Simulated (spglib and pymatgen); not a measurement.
Eu$_{2}$SiO$_{4}$ in P2₁/c

Space group P2₁/c (No. 14); a = 5.6556 Å, b = 7.0798 Å, c = 10.9172 Å, α = γ = 90.00°, β = 117.57°

```json
[
 {"atom": "Eu", "site": "4e", "symmetry": "1", "x": "0.1897", "y": "0.3426", "z": "0.4238"},
 {"atom": "Eu", "site": "4e", "symmetry": "1", "x": "0.5244", "y": "0.0001", "z": "0.3019"},
 {"atom": "Si", "site": "4e", "symmetry": "1", "x": "0.8404", "y": "0.2797", "z": "0.0818"},
 {"atom": "O", "site": "4e", "symmetry": "1", "x": "0.1554", "y": "0.2358", "z": "0.1819"},
 {"atom": "O", "site": "4e", "symmetry": "1", "x": "0.6502", "y": "0.1764", "z": "0.1390"},
 {"atom": "O", "site": "4e", "symmetry": "1", "x": "0.2481", "y": "0.8173", "z": "0.0708"},
 {"atom": "O", "site": "4e", "symmetry": "1", "x": "0.2127", "y": "0.0053", "z": "0.4314"}
]
```

Task: List all atoms of the conventional cell.

Result: 28 atoms, in fractional coordinates:

```json
[
 {"atom": "Eu", "x": "0.1897", "y": "0.1574", "z": "0.9238"},
 {"atom": "Eu", "x": "0.1897", "y": "0.3426", "z": "0.4238"},
 {"atom": "Eu", "x": "0.8103", "y": "0.6574", "z": "0.5762"},
 {"atom": "Eu", "x": "0.8103", "y": "0.8426", "z": "0.0762"},
 {"atom": "Eu", "x": "0.4756", "y": "0.0000", "z": "0.6981"},
 {"atom": "Eu", "x": "0.4756", "y": "0.5000", "z": "0.1981"},
 {"atom": "Eu", "x": "0.5244", "y": "0.0000", "z": "0.3019"},
 {"atom": "Eu", "x": "0.5244", "y": "0.5000", "z": "0.8019"},
 {"atom": "Si", "x": "0.1596", "y": "0.7203", "z": "0.9182"},
 {"atom": "Si", "x": "0.1596", "y": "0.7797", "z": "0.4182"},
 {"atom": "Si", "x": "0.8404", "y": "0.2203", "z": "0.5818"},
 {"atom": "Si", "x": "0.8404", "y": "0.2797", "z": "0.0818"},
 {"atom": "O", "x": "0.1554", "y": "0.2358", "z": "0.1819"},
 {"atom": "O", "x": "0.1554", "y": "0.2642", "z": "0.6819"},
 {"atom": "O", "x": "0.8446", "y": "0.7358", "z": "0.3181"},
 {"atom": "O", "x": "0.8446", "y": "0.7642", "z": "0.8181"},
 {"atom": "O", "x": "0.3498", "y": "0.6764", "z": "0.3610"},
 {"atom": "O", "x": "0.3498", "y": "0.8236", "z": "0.8610"},
 {"atom": "O", "x": "0.6502", "y": "0.1764", "z": "0.1390"},
 {"atom": "O", "x": "0.6502", "y": "0.3236", "z": "0.6390"},
 {"atom": "O", "x": "0.2481", "y": "0.6827", "z": "0.5708"},
 {"atom": "O", "x": "0.2481", "y": "0.8173", "z": "0.0708"},
 {"atom": "O", "x": "0.7519", "y": "0.1827", "z": "0.9292"},
 {"atom": "O", "x": "0.7519", "y": "0.3173", "z": "0.4292"},
 {"atom": "O", "x": "0.2127", "y": "0.0053", "z": "0.4314"},
 {"atom": "O", "x": "0.2127", "y": "0.4947", "z": "0.9314"},
 {"atom": "O", "x": "0.7873", "y": "0.5053", "z": "0.0686"},
 {"atom": "O", "x": "0.7873", "y": "0.9947", "z": "0.5686"}
]
```

Structure: Materials Project mp-554546, relaxed with DFT. Worked out with spglib and pymatgen to 0.01 Å.
